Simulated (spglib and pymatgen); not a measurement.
```cif
data_Eu4Nd8Se16
_chemical_formula_sum 'Nd8 Eu4 Se16'
_space_group_name_H-M_alt 'I-42d'
_space_group_IT_number 122
_space_group_name_Hall 'I -4 2bw'
_cell_length_a 9.01125
_cell_length_b 9.01125
_cell_length_c 8.98364
_cell_angle_alpha 90.000
_cell_angle_beta 90.000
_cell_angle_gamma 90.000
loop_
_atom_site_label
_atom_site_type_symbol
_atom_site_symmetry_multiplicity
_atom_site_Wyckoff_symbol
_atom_site_fract_x
_atom_site_fract_y
_atom_site_fract_z
_atom_site_occupancy
Nd1 Nd 8 d 0.12683 0.25000 0.12500 1
Eu1 Eu 4 b 0.00000 0.00000 0.50000 1
Se1 Se 16 e 0.17536 0.57441 0.05605 1
```

Problem. List the strongest reflections for Ag Kα radiation (λ = 0.560885 Å).

Solution. Simulated powder pattern, Ag Kα, λ = 0.560885 Å (kinematic, ideal powder, no thermal factors, no anomalous dispersion; the 30 strongest lines at most, above 1 %, up to 2θ = 30°):

| 2θ (°) | d (Å) | I/Imax (%) | hkl |
|---|---|---|---|
| 8.75 | 3.677 | 28 | (211) |
| 8.76 | 3.671 | 12 | (112) |
| 11.30 | 2.849 | 100 | (301)+(310) |
| 11.33 | 2.842 | 51 | (103) |
| 13.38 | 2.408 | 34 | (321) |
| 13.39 | 2.406 | 35 | (312) |
| 13.40 | 2.404 | 30 | (213) |
| 16.00 | 2.015 | 13 | (420) |
| 16.01 | 2.014 | 13 | (402) |
| 16.04 | 2.010 | 14 | (204) |
| 16.80 | 1.920 | 8.7 | (332) |
| 16.81 | 1.919 | 19 | (323) |
| 17.55 | 1.838 | 11 | (422) |
| 17.58 | 1.836 | 6.9 | (224) |
| 18.26 | 1.767 | 12 | (431)+(510) |
| 18.28 | 1.765 | 9.9 | (413) |
| 18.30 | 1.764 | 11 | (314) |
| 22.12 | 1.462 | 28 | (611)+(532) |
| 22.14 | 1.461 | 10 | (523) |
| 22.17 | 1.459 | 9.8 | (325) |
| 22.19 | 1.458 | 8.9 | (116) |
| 22.71 | 1.424 | 6.8 | (602) |
| 23.27 | 1.390 | 8.4 | (541) |
| 23.30 | 1.389 | 8.0 | (514) |
| 23.31 | 1.388 | 9.4 | (415) |
| 24.93 | 1.299 | 12 | (444) |
| 26.44 | 1.226 | 16 | (721)+(712) |
| 26.45 | 1.226 | 6.4 | (633) |
| 26.48 | 1.225 | 6.0 | (525) |
| 26.52 | 1.223 | 7.9 | (217) |

The structure is the DFT-relaxed one (GGA, GGA+U or r2SCAN) of Materials Project entry mp-36407. Analysis: spglib and pymatgen, 0.01 Å.
